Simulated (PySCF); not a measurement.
Gas-phase reaction: Si(OH)4 + 4 SiO ⇌ 2 H2SiO + 3 SiO2

Method: PySCF energies plus ideal-gas RRHO corrections (1 bar). † marks an energy on the PBE0/def2-TZVP geometry and frequencies; other levels use their own. CCSD(T) freezes the core. All species are closed-shell singlets. H2SiO: computed as isolated molecules; such fragments, hydroxides, amides, oligomers or adducts are transient or little studied in the gas. CCSD(T) isn't extrapolated to the basis-set limit. Warning, large T1 diagnostic: H2SiO, SiO, SiO2 (CCSD(T)/def2-SVP†).

PBE/def2-TZVP† gives ΔH°(298 K) = 576 kJ.

Question: What do PBE0/def2-TZVP, CCSD(T)/def2-SVP†, LDA/def2-TZVP† give?

Answer: PBE0/def2-TZVP: 656 kJ; CCSD(T)/def2-SVP†: 743 kJ; LDA/def2-TZVP†: 643 kJ. For scale, ΔH°(298 K) is 576 kJ at this level, 718 kJ at ωB97M-V/def2-TZVP†, and runs from -457 to 815 kJ over the 20 levels computed.
